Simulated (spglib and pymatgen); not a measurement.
## Dy3GaFeS7 structure problem

A powder of Dy$_{3}$GaFeS$_{7}$ is hexagonal.

Simulated powder pattern, Co Kα, λ = 1.79026 Å (kinematic, ideal powder, no thermal factors, no anomalous dispersion; the 18 strongest lines at most, above 1 %, up to 2θ = 90°):

| 2θ (°) | I/Imax (%) |
|---|---|
| 20.92 | 22 |
| 25.14 | 12 |
| 27.54 | 12 |
| 30.34 | 100 |
| 33.47 | 18 |
| 33.79 | 16 |
| 40.53 | 11 |
| 41.87 | 25 |
| 42.58 | 31 |
| 44.29 | 34 |
| 48.30 | 20 |
| 49.47 | 15 |
| 54.63 | 14 |
| 56.85 | 14 |
| 58.32 | 22 |
| 59.48 | 8.9 |
| 62.59 | 14 |
| 84.44 | 7.8 |

Index the lines and give the lattice centring and cell parameters.

Centring P, a = b = 9.498 Å, c = 6.160 Å, α = β = 90.00°, γ = 120.00°. Lines: 20.92° (1 0 -1 1), 25.14° (2 0 -2 0), 27.54° (1 1 -2 1), 30.34° (2 0 -2 1), 33.47° (2 1 -3 0)+(1 2 -3 0), 33.79° (0002), 40.53° (1 1 -2 2), 41.87° (3 0 -3 1), 42.58° (2 0 -2 2), 44.29° (2 2 -4 0), 48.30° (2 1 -3 2)+(1 2 -3 2), 49.47° (1 3 -4 1)+(3 1 -4 1), 54.63° (4 0 -4 1), 56.85° (2 2 -4 2), 58.32° (2 0 -2 3), 59.48° (2 3 -5 1)+(3 2 -5 1), 62.59° (4 1 -5 1)+(1 4 -5 1), 84.44° (1 5 -6 2)+(5 1 -6 2). The structure behind the pattern has space group P6₃ (No. 173); the lines alone need not fix it.

Structure: Materials Project mp-1192184, relaxed with DFT. (spglib and pymatgen; tolerance 0.01 Å.)
